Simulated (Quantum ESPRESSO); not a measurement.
# H on fcc sites of Co(0001), stepped through the coverage, part 2 of 9

Wanted: a table for H on fcc sites of Co(0001) against the coverage, and what can be fitted to it.

Quantum ESPRESSO 7.5; plane-wave DFT, PBE, GBRV ultrasoft pseudopotentials.

So far. Step 2 (Variable-cell relaxation of the reference):  The last row is no step: it is a fresh SCF in the final cell with a new plane-wave basis, +2 meV from the row before. The relaxed cell has a = 2.491, c = 4.032 Å (conventional setting).

### Step 3. SCF with pw.x of the reference

A bulk run at that cell gives the reference energy and levels.

ref.bulk.in reads:

```
&control
  prefix = 'ref.bulk'
  outdir = './out'
  pseudo_dir = './pseudo'
  calculation = 'scf'
  tprnfor = .true.
/
&system
  ibrav = 0
  nat = 2
  ntyp = 1
  ecutwfc = 40
  ecutrho = 200
  occupations = 'smearing'
  smearing = 'mv'
  degauss = 0.02
  nspin = 2
  starting_magnetization(1) = 0.28
/
&electrons
  conv_thr = 1e-09
  mixing_beta = 0.4
  electron_maxstep = 120
/
ATOMIC_SPECIES
  Co  58.9332  co_pbe_v1.2.uspp.F.UPF
CELL_PARAMETERS angstrom
  2.49074849200000 0.00000000000000 0.00000000000000
  -1.24537424600000 2.15705146900000 0.00000000000000
  0.00000000000000 0.00000000000000 4.03227086300000
ATOMIC_POSITIONS crystal
  Co  0.333333333300 0.666666666700 0.250000000000
  Co  0.666666666700 0.333333333300 0.750000000000
K_POINTS automatic
  19 19 10 0 0 0
```

Run with:

```console
$ OMP_NUM_THREADS=1 mpirun -n 8 pw.x -nk 8 -in ref.bulk.in > ref.bulk.out
```

The log of the run:

```text
[banner, memory and clock lines left out]
Program PWSCF v.7.5 starts
[citation notice left out]

[...]
Message from routine setup:
[...]
bravais-lattice index     =            0
     lattice parameter (alat)  =       4.7068  a.u.
     unit-cell volume          =     146.1964 (a.u.)^3
     number of atoms/cell      =            2
     number of atomic types    =            1
     number of electrons       =        34.00
     number of Kohn-Sham states=           21
     kinetic-energy cutoff     =      40.0000  Ry
     charge density cutoff     =     200.0000  Ry
     scf convergence threshold =      1.0E-09
     mixing beta               =       0.4000
     number of iterations used =            8  plain     mixing
     Exchange-correlation= SLA  PW   PBE  PBE
                           (   1   4   3   4   0   0   0)

[...]
PseudoPot. # 1 for Co read from file:
     ./pseudo/co_pbe_v1.2.uspp.F.UPF
     Pseudo is Ultrasoft + core correction, Zval = 17.0
     Generated by new atomic code, or converted to UPF format
     Using radial grid of  863 points,  6 beta functions with:
                l(1) =   0
                l(2) =   0
                l(3) =   1
                l(4) =   1
                l(5) =   2
                l(6) =   2
     Q(r) pseudized with  8 coefficients,  rinner =    1.200   1.200   1.200
                                                       1.200   1.200

     atomic species   valence    mass     pseudopotential
     Co               17.00    58.93320     Co( 1.00)

     Starting magnetic structure
     atomic species   magnetization
     Co              0.280

     24 Sym. Ops., with inversion, found (12 have fractional translation)

[...]
number of k points=   240  Marzari-Vanderbilt smearing, width (Ry)=  0.0200

     Number of k-points >= 100: set verbosity='high' to print them.

     Dense  grid:     6983 G-vectors     FFT dimensions: (  24,  24,  36)

     Smooth grid:     5023 G-vectors     FFT dimensions: (  20,  20,  32)

     Check: negative core charge=   -0.000062
     Generating pointlists ...
     new r_m :   0.4101 (alat units)  1.9304 (a.u.) for type    1

     Initial potential from superposition of free atoms

     starting charge      32.0000, renormalised to      34.0000
     Starting wfcs are   26 randomized atomic wfcs

     per-process dynamical memory:    24.9 Mb

     Self-consistent Calculation

     iteration #  1     ecut=    40.00 Ry     beta= 0.40
     Davidson diagonalization with overlap
     ethr =  1.00E-02,  avg # of iterations =  2.4

     total energy              =    -592.81053817 Ry
     estimated scf accuracy    <      13.55978879 Ry

     total magnetization       =     4.18 Bohr mag/cell
     absolute magnetization    =     4.34 Bohr mag/cell

     iteration #  2     ecut=    40.00 Ry     beta= 0.40
[...]
total energy              =    -596.19582385 Ry
     estimated scf accuracy    <       4.08597844 Ry

     total magnetization       =     3.12 Bohr mag/cell
     absolute magnetization    =     3.47 Bohr mag/cell

     iteration #  3     ecut=    40.00 Ry     beta= 0.40
[...]
total energy              =    -596.95239783 Ry
     estimated scf accuracy    <       0.10233461 Ry

     total magnetization       =     3.94 Bohr mag/cell
     absolute magnetization    =     4.31 Bohr mag/cell

     iteration #  4     ecut=    40.00 Ry     beta= 0.40
[...]
total energy              =    -596.97450724 Ry
     estimated scf accuracy    <       0.02725116 Ry

     total magnetization       =     3.50 Bohr mag/cell
     absolute magnetization    =     3.94 Bohr mag/cell

     iteration #  5     ecut=    40.00 Ry     beta= 0.40
[...]
total energy              =    -596.97604019 Ry
     estimated scf accuracy    <       0.00875376 Ry

     total magnetization       =     3.41 Bohr mag/cell
     absolute magnetization    =     3.84 Bohr mag/cell

     iteration #  6     ecut=    40.00 Ry     beta= 0.40
[...]
total energy              =    -596.97754245 Ry
     estimated scf accuracy    <       0.00045072 Ry

     total magnetization       =     3.32 Bohr mag/cell
     absolute magnetization    =     3.72 Bohr mag/cell

[...]
iteration # 10     ecut=    40.00 Ry     beta= 0.40
[...]
total energy              =    -596.97768817 Ry
     estimated scf accuracy    <       0.00000010 Ry

     total magnetization       =     3.29 Bohr mag/cell
     absolute magnetization    =     3.66 Bohr mag/cell

     iteration # 11     ecut=    40.00 Ry     beta= 0.40
[...]
total energy              =    -596.97768821 Ry
     estimated scf accuracy    <       0.00000001 Ry

     total magnetization       =     3.29 Bohr mag/cell
     absolute magnetization    =     3.66 Bohr mag/cell

     iteration # 12     ecut=    40.00 Ry     beta= 0.40
[...]
total energy              =    -596.97768822 Ry
     estimated scf accuracy    <          5.5E-09 Ry

     total magnetization       =     3.29 Bohr mag/cell
     absolute magnetization    =     3.66 Bohr mag/cell

     iteration # 13     ecut=    40.00 Ry     beta= 0.40
[...]
Magnetic moment per site  (integrated on atomic sphere of radius R)
     atom   1 (R=0.410)  charge= 15.5879  magn=  1.7295
     atom   2 (R=0.410)  charge= 15.5879  magn=  1.7295

[...]
End of self-consistent calculation

     Number of k-points >= 100: set verbosity='high' to print the bands.

     the Fermi energy is    18.5222 ev

!    total energy              =    -596.97768822 Ry
     estimated scf accuracy    <          3.7E-10 Ry
     smearing contrib. (-TS)   =       0.00107245 Ry
     internal energy E=F+TS    =    -596.97876067 Ry

     The total energy is F=E-TS. E is the sum of the following terms:
     one-electron contribution =    -308.79640035 Ry
     hartree contribution      =     176.43422551 Ry
     xc contribution           =     -65.36948762 Ry
     ewald contribution        =    -399.24709822 Ry

     total magnetization       =     3.29 Bohr mag/cell
     absolute magnetization    =     3.66 Bohr mag/cell

     convergence has been achieved in  13 iterations

     Forces acting on atoms (cartesian axes, Ry/au):

     atom    1 type  1   force =    -0.00000000   -0.00000000    0.00000000
     atom    2 type  1   force =     0.00000000    0.00000000    0.00000000

     Total force =     0.000000     Total SCF correction =     0.000000

[...]
```

The job ended after 9.7 s (8 MPI ranks of Arm Neoverse V2, shared host; peak memory 0.48 GiB; 76 s of CPU time).

Read from the output:

* free energy: -8122.2952 eV
* site moments: 1.730, 1.730 μB

### Step 4. Relaxation with pw.x of the reference

The free molecule gives the reference for adsorption energies.

System of this step: H₂ molecule in a box. The cell holds 2 atoms: 2 H. Its edges and angles: a = 11.000 Å, b = 11.500 Å, c = 13.000 Å, α = 90.0°, β = 90.0°, γ = 90.0°. Vacuum lies along a, b and c.

ref.gas.in reads:

```
&control
  prefix = 'ref.gas'
  outdir = './out'
  pseudo_dir = './pseudo'
  nstep = 40
  forc_conv_thr = 0.001
  calculation = 'relax'
/
&system
  ibrav = 0
  nat = 2
  ntyp = 1
  ecutwfc = 40
  ecutrho = 200
  occupations = 'smearing'
  smearing = 'gaussian'
  degauss = 0.002
/
&electrons
  conv_thr = 1e-07
  mixing_beta = 0.4
  electron_maxstep = 120
/
&ions
/
ATOMIC_SPECIES
  H   1.0080  h_pbe_v1.4.uspp.F.UPF
CELL_PARAMETERS angstrom
  11.00000000000000 0.00000000000000 0.00000000000000
  0.00000000000000 11.50000000000000 0.00000000000000
  0.00000000000000 0.00000000000000 13.00000000000000
ATOMIC_POSITIONS crystal
  H   0.500000000000 0.500000000000 0.471153846154
  H   0.500000000000 0.500000000000 0.528846153846
K_POINTS automatic
  1 1 1 0 0 0
```

Run with:

```console
$ OMP_NUM_THREADS=1 mpirun -n 8 pw.x -nk 1 -in ref.gas.in > ref.gas.out
```

The log of the run:

```text
[banner, memory and clock lines left out]
Program PWSCF v.7.5 starts

          URL

     Message from routine setup:
     using ibrav=0 with symmetry is DISCOURAGED, use correct ibrav instead

     bravais-lattice index     =            0
     lattice parameter (alat)  =      20.7870  a.u.
     unit-cell volume          =   11097.6361 (a.u.)^3
     number of atoms/cell      =            2
     number of atomic types    =            1
     number of electrons       =         2.00
     number of Kohn-Sham states=            5
     kinetic-energy cutoff     =      40.0000  Ry
     charge density cutoff     =     200.0000  Ry
     scf convergence threshold =      1.0E-07
     mixing beta               =       0.4000
     number of iterations used =            8  plain     mixing
     energy convergence thresh.=      1.0E-04
     force convergence thresh. =      1.0E-03
     Exchange-correlation=  SLA  PW   PBX  PBC
                           (   1   4   3   4   0   0   0)
     nstep                     =           40

     celldm(1)=  20.786987  celldm(2)=   0.000000  celldm(3)=   0.000000
     celldm(4)=   0.000000  celldm(5)=   0.000000  celldm(6)=   0.000000

     crystal axes: (cart. coord. in units of alat)
               a(1) = (   1.000000   0.000000   0.000000 )
               a(2) = (   0.000000   1.045455   0.000000 )
               a(3) = (   0.000000   0.000000   1.181818 )

     reciprocal axes: (cart. coord. in units 2 pi/alat)
               b(1) = (  1.000000  0.000000  0.000000 )
               b(2) = (  0.000000  0.956522  0.000000 )
               b(3) = (  0.000000  0.000000  0.846154 )

     PseudoPot. # 1 for H  read from file:
     ./pseudo/h_pbe_v1.4.uspp.F.UPF
     Pseudo is Ultrasoft, Zval =  1.0
     Generated by new atomic code, or converted to UPF format
     Using radial grid of  615 points,  2 beta functions with:
                l(1) =   0
                l(2) =   0
     Q(r) pseudized with  8 coefficients,  rinner =    0.700

     atomic species   valence    mass     pseudopotential
     H                 1.00     1.00800     H ( 1.00)

      8 Sym. Ops., with inversion, found

   Cartesian axes

     site n.     atom                  positions (alat units)
         1        H      tau(   1) = (   0.5000000   0.5227273   0.5568182  )
         2        H      tau(   2) = (   0.5000000   0.5227273   0.6250000  )

     number of k points=     1  Gaussian smearing, width (Ry)=  0.0020
                       cart. coord. in units 2pi/alat
        k(    1) = (   0.0000000   0.0000000   0.0000000), wk =   2.0000000

     Dense  grid:   530123 G-vectors     FFT dimensions: (  96, 100, 120)

     Smooth grid:   379275 G-vectors     FFT dimensions: (  90,  90, 100)

     Initial potential from superposition of free atoms

     starting charge       2.0000, renormalised to       2.0000

     negative rho (up, down):  3.734E-04 0.000E+00
     Starting wfcs are    2 randomized atomic wfcs +    3 random wfcs

     per-process dynamical memory:    36.0 Mb

     Self-consistent Calculation

     iteration #  1     ecut=    40.00 Ry     beta= 0.40
     Davidson diagonalization with overlap
     ethr =  1.00E-02,  avg # of iterations =  7.0

     negative rho (up, down):  6.838E-04 0.000E+00

     total energy              =      -2.33997425 Ry
     estimated scf accuracy    <       0.11157300 Ry

     iteration #  2     ecut=    40.00 Ry     beta= 0.40
     Davidson diagonalization with overlap
     ethr =  5.58E-03,  avg # of iterations =  1.0

     negative rho (up, down):  9.464E-04 0.000E+00

     total energy              =      -2.32678152 Ry
     estimated scf accuracy    <       0.02747679 Ry

     iteration #  3     ecut=    40.00 Ry     beta= 0.40
     Davidson diagonalization with overlap
     ethr =  1.37E-03,  avg # of iterations =  2.0

     negative rho (up, down):  1.041E-03 0.000E+00

     total energy              =      -2.33004934 Ry
     estimated scf accuracy    <       0.00009245 Ry

     iteration #  4     ecut=    40.00 Ry     beta= 0.40
     Davidson diagonalization with overlap
     c_bands:  3 eigenvalues not converged
     ethr =  4.62E-06,  avg # of iterations = 20.0

     negative rho (up, down):  1.119E-03 0.000E+00

     total energy              =      -2.33004564 Ry
     estimated scf accuracy    <       0.00007876 Ry

     iteration #  5     ecut=    40.00 Ry     beta= 0.40
     Davidson diagonalization with overlap
     ethr =  3.94E-06,  avg # of iterations = 19.0

     negative rho (up, down):  1.200E-03 0.000E+00

     End of self-consistent calculation

          k = 0.0000 0.0000 0.0000 ( 47391 PWs)   bands (ev):

   -10.3230  -0.2758   0.1835   0.6295   0.7588

     the Fermi energy is    -4.7821 ev

!    total energy              =      -2.33005441 Ry
     estimated scf accuracy    <       0.00000002 Ry
     smearing contrib. (-TS)   =      -0.00000000 Ry
     internal energy E=F+TS    =      -2.33005441 Ry

     The total energy is F=E-TS. E is the sum of the following terms:
     one-electron contribution =      -3.97246732 Ry
     hartree contribution      =       2.10910713 Ry
     xc contribution           =      -1.37338711 Ry
     ewald contribution        =       0.90669289 Ry

     convergence has been achieved in   5 iterations

     Forces acting on atoms (cartesian axes, Ry/au):

     atom    1 type  1   force =     0.00000000    0.00000000   -0.01655911
     atom    2 type  1   force =     0.00000000    0.00000000    0.01655911

     Total force =     0.023418     Total SCF correction =     0.000018

     BFGS Geometry Optimization
     Energy error            =      5.5E-04 Ry
     Gradient error          =      1.7E-02 Ry/Bohr

     number of scf cycles    =   1
     number of bfgs steps    =   0

     energy             new  =      -2.3300544148 Ry

     new trust radius        =       0.0165591054 bohr
     new conv_thr            =       0.0000001000 Ry

ATOMIC_POSITIONS (crystal)
H                0.5000000000        0.5000000000        0.4704797922
H                0.5000000000        0.5000000000        0.5295202078

     XML data file
     NEW-OLD atomic charge density approx. for the potential

     negative rho (up, down):  1.193E-03 0.000E+00

     per-process dynamical memory:    37.7 Mb

     Self-consistent Calculation

     iteration #  1     ecut=    40.00 Ry     beta= 0.40
     Davidson diagonalization with overlap
     ethr =  1.00E-06,  avg # of iterations =  4.0

     negative rho (up, down):  1.181E-03 0.000E+00

     total energy              =      -2.33019166 Ry
     estimated scf accuracy    <       0.00007935 Ry

     iteration #  2     ecut=    40.00 Ry     beta= 0.40
     Davidson diagonalization with overlap
     ethr =  3.97E-06,  avg # of iterations =  1.0

     negative rho (up, down):  1.176E-03 0.000E+00

     total energy              =      -2.33018685 Ry
     estimated scf accuracy    <       0.00001830 Ry

     iteration #  3     ecut=    40.00 Ry     beta= 0.40
     Davidson diagonalization with overlap
     ethr =  9.15E-07,  avg # of iterations =  1.0

     negative rho (up, down):  1.175E-03 0.000E+00

     total energy              =      -2.33018884 Ry
     estimated scf accuracy    <       0.00000016 Ry

     iteration #  4     ecut=    40.00 Ry     beta= 0.40
     Davidson diagonalization with overlap
     ethr =  8.12E-09,  avg # of iterations =  2.0

     negative rho (up, down):  1.172E-03 0.000E+00

     End of self-consistent calculation

          k = 0.0000 0.0000 0.0000 ( 47391 PWs)   bands (ev):

   -10.2396  -0.2785   0.1439   0.6271   0.7521

     the Fermi energy is    -4.7437 ev

!    total energy              =      -2.33018886 Ry
     estimated scf accuracy    <          2.8E-09 Ry
     smearing contrib. (-TS)   =      -0.00000000 Ry
     internal energy E=F+TS    =      -2.33018886 Ry

     The total energy is F=E-TS. E is the sum of the following terms:
     one-electron contribution =      -3.92814510 Ry
     hartree contribution      =       2.08620672 Ry
     xc contribution           =      -1.36274280 Ry
     ewald contribution        =       0.87449232 Ry

     convergence has been achieved in   4 iterations

     Forces acting on atoms (cartesian axes, Ry/au):

     atom    1 type  1   force =     0.00000000    0.00000000    0.00803133
     atom    2 type  1   force =     0.00000000    0.00000000   -0.00803133

     Total force =     0.011358     Total SCF correction =     0.000016
     Energy error            =      1.3E-04 Ry
     Gradient error          =      8.0E-03 Ry/Bohr

     number of scf cycles    =   2
     number of bfgs steps    =   1

     energy             old  =      -2.3300544148 Ry
     energy             new  =      -2.3301888589 Ry

     CASE: energy            _new < energy            _old

     new trust radius        =       0.0054082671 bohr
     new conv_thr            =       0.0000000013 Ry

ATOMIC_POSITIONS (crystal)
H                0.5000000000        0.5000000000        0.4706999408
H                0.5000000000        0.5000000000        0.5293000592

     XML data file
     NEW-OLD atomic charge density approx. for the potential

     negative rho (up, down):  1.173E-03 0.000E+00

     per-process dynamical memory:    37.7 Mb

     Self-consistent Calculation

     iteration #  1     ecut=    40.00 Ry     beta= 0.40
     Davidson diagonalization with overlap
     ethr =  1.00E-06,  avg # of iterations =  2.0

     negative rho (up, down):  1.177E-03 0.000E+00

     total energy              =      -2.33023451 Ry
     estimated scf accuracy    <       0.00000801 Ry

     iteration #  2     ecut=    40.00 Ry     beta= 0.40
     Davidson diagonalization with overlap
     ethr =  4.01E-07,  avg # of iterations =  1.0

     negative rho (up, down):  1.179E-03 0.000E+00

     total energy              =      -2.33023381 Ry
     estimated scf accuracy    <       0.00000208 Ry

     iteration #  3     ecut=    40.00 Ry     beta= 0.40
     Davidson diagonalization with overlap
     ethr =  1.04E-07,  avg # of iterations =  2.0

     negative rho (up, down):  1.180E-03 0.000E+00

     total energy              =      -2.33023411 Ry
     estimated scf accuracy    <       0.00000003 Ry

     iteration #  4     ecut=    40.00 Ry     beta= 0.40
     Davidson diagonalization with overlap
     ethr =  1.30E-09,  avg # of iterations =  2.0

     negative rho (up, down):  1.181E-03 0.000E+00

     total energy              =      -2.33023410 Ry
     estimated scf accuracy    <       0.00000003 Ry

     iteration #  5     ecut=    40.00 Ry     beta= 0.40
     Davidson diagonalization with overlap
     ethr =  1.30E-09,  avg # of iterations =  2.0

     negative rho (up, down):  1.182E-03 0.000E+00

     End of self-consistent calculation

          k = 0.0000 0.0000 0.0000 ( 47391 PWs)   bands (ev):

   -10.2669  -0.2786   0.1570   0.6266   0.7532

     the Fermi energy is    -4.7568 ev

!    total energy              =      -2.33023409 Ry
     estimated scf accuracy    <          1.7E-11 Ry
     smearing contrib. (-TS)   =      -0.00000000 Ry
     internal energy E=F+TS    =      -2.33023409 Ry

     The total energy is F=E-TS. E is the sum of the following terms:
     one-electron contribution =      -3.94253312 Ry
     hartree contribution      =       2.09365823 Ry
     xc contribution           =      -1.36620527 Ry
     ewald contribution        =       0.88484607 Ry

     convergence has been achieved in   5 iterations

     Forces acting on atoms (cartesian axes, Ry/au):

     atom    1 type  1   force =     0.00000000    0.00000000    0.00029278
     atom    2 type  1   force =     0.00000000    0.00000000   -0.00029278

     Total force =     0.000414     Total SCF correction =     0.000001
     Energy error            =      4.5E-05 Ry
     Gradient error          =      2.9E-04 Ry/Bohr

     bfgs converged in   3 scf cycles and   2 bfgs steps
     (criteria: energy <  1.0E-04 Ry, force <  1.0E-03 Ry/Bohr)

     End of BFGS Geometry Optimization

     Final energy             =      -2.3302340935 Ry

     File ./out/ref.gas.bfgs deleted, as requested
Begin final coordinates

ATOMIC_POSITIONS (crystal)
H                0.5000000000        0.5000000000        0.4706999408
H                0.5000000000        0.5000000000        0.5293000592
End final coordinates

     XML data file, charge density, pseudopotentials, collected wavefunctions

                                        0.00s GPU  (      81 calls)
```

Run time: 2.7 s. Hardware: 8 MPI ranks; peak memory 0.58 GiB.

The steps of the relaxation:

| step | energy less that of the first step (eV) | largest force (eV/Å) |
| --- | --- | --- |
| 1 | 0.0000 | 0.4258 |
| 2 | -0.0018 | 0.2065 |
| 3 | -0.0024 | 0.0075 |

The relaxed structure:

```xyz
2
Lattice="11.0000 0.0000 0.0000 0.0000 11.5000 0.0000 0.0000 0.0000 13.0000" Properties=species:S:1:pos:R:3
H     5.5000    5.7500    6.1191
H     5.5000    5.7500    6.8809
```

The relaxation lowers the energy by 1 meV an atom.

This step gave:

| Property | Result |
| --- | --- |
| free energy | -31.70 eV |
| Fermi energy | -4.757 eV |

(Part 2 of 9 ends here.)

[Logs are printed without paths, hosts, clocks, repeated set-up lines and the standing remarks that a program may print on its own settings, such as how far it seeks lower states.]

[Hosts, paths, dates, database ids (printed as entryN), source tags and the programs' standing remarks are cut or masked in the printed files.]

[Maps of the electrostatic potential energy from the unnamed code leave out the sawtooth potential of an applied field or a dipole correction, so their vacuum need not be flat; planar profiles and work functions include it.]
